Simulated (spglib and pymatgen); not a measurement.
Simulated powder pattern, Co Kα, λ = 1.79026 Å (kinematic, ideal powder, no thermal factors, no anomalous dispersion; the 14 strongest lines at most, above 1 %, up to 2θ = 90°):

```json
[
 {"2θ (°)": "30.08", "I/Imax (%)": "22"},
 {"2θ (°)": "42.57", "I/Imax (%)": "59"},
 {"2θ (°)": "43.56", "I/Imax (%)": "31"},
 {"2θ (°)": "44.75", "I/Imax (%)": "100"},
 {"2θ (°)": "46.29", "I/Imax (%)": "24"},
 {"2θ (°)": "51.31", "I/Imax (%)": "32"},
 {"2θ (°)": "51.63", "I/Imax (%)": "16"},
 {"2θ (°)": "54.44", "I/Imax (%)": "30"},
 {"2θ (°)": "67.90", "I/Imax (%)": "12"},
 {"2θ (°)": "72.17", "I/Imax (%)": "15"},
 {"2θ (°)": "74.19", "I/Imax (%)": "13"},
 {"2θ (°)": "77.85", "I/Imax (%)": "9.2"},
 {"2θ (°)": "78.33", "I/Imax (%)": "9.3"},
 {"2θ (°)": "86.23", "I/Imax (%)": "22"}
]
```

### Question
Which structure gives this pattern?
(A) HfCuGe, Pnma (No. 62), a = 6.4266 Å, b = 3.9137 Å, c = 7.3054 Å, α = β = γ = 90.00°
(B) Hf2Ga3Cu, Cm (No. 8), a = 9.8200 Å, b = 4.0785 Å, c = 6.4563 Å, α = γ = 90.00°, β = 130.91°
(C) HfVGe, I4/mmm (No. 139), a = b = 3.6777 Å, c = 14.2938 Å, α = β = γ = 90.00°
(D) HfCuSi2, P4/nmm, origin choice 1 (No. 129), a = b = 3.6614 Å, c = 8.9635 Å, α = β = γ = 90.00°

### Answer
A, HfCuGe, Pnma (No. 62), a = 6.4266 Å, b = 3.9137 Å, c = 7.3054 Å, α = β = γ = 90.00°

Other candidates: Hf2Ga3Cu, DFT-relaxed, Materials Project mp-1223908; HfCuSi2, DFT-relaxed, Materials Project mp-20401; HfVGe, DFT-relaxed, Materials Project mp-10312.

Structure: Materials Project mp-1095504, relaxed with DFT. Worked out with spglib and pymatgen to 0.01 Å.
